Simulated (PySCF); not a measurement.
Gas-phase reaction: AlCH3 + AlH(CH3)2 + C3H8 = 2 Al(CH3)3

Method: PySCF energies plus ideal-gas RRHO corrections (1 bar). † marks an energy on the PBE0/def2-TZVP geometry and frequencies; other levels use their own. MP2 freezes the core. 6-31G* has spherical d functions here. All species are closed-shell singlets. B3LYP is the form with VWN-RPA correlation. Methyl groups turn as free rotors in AlH(CH3)2, Al(CH3)3. AlCH3, AlH(CH3)2: computed as isolated molecules; such fragments, hydroxides, amides, oligomers or adducts are transient or little studied in the gas. MP2 isn't extrapolated to the basis-set limit; its ΔH°(298 K) is -177.0 kJ in def2-SVP and -209.3 kJ in def2-TZVPP. The harmonic model lacks anharmonicity and excited electronic states, which grow with temperature; levels with a mode under 35 cm⁻¹ are left out. Internal rotation in C3H8 is treated as a harmonic vibration of one conformer, which makes the entropy rough.

```
level            ΔE electronic, kJ  ΔH°(298 K), kJ  ΔS°(298 K), J/K  ΔG°(1800 K), kJ
---------------  -----------------  --------------  ---------------  ---------------
B3LYP/6-31G*                  -153            -158             -124               50
BLYP/def2-TZVP†               -170            -177             -123               29
HF/6-31G*                     -132            -140             -124               67
MP2/def2-SVP†                 -170            -177             -123               29
MP2/def2-TZVPP†               -203            -209             -123               -3
PBE/def2-SVP                  -176            -182             -122               22
PBE/def2-TZVP†                -187            -193             -123               13
PBE0/def2-TZVP                -190            -196             -123               10
LDA/def2-TZVP†                -204            -210             -123               -4
```
ΔH° is lowest at LDA/def2-TZVP† and highest at HF/6-31G*. No reference value is set beside these.
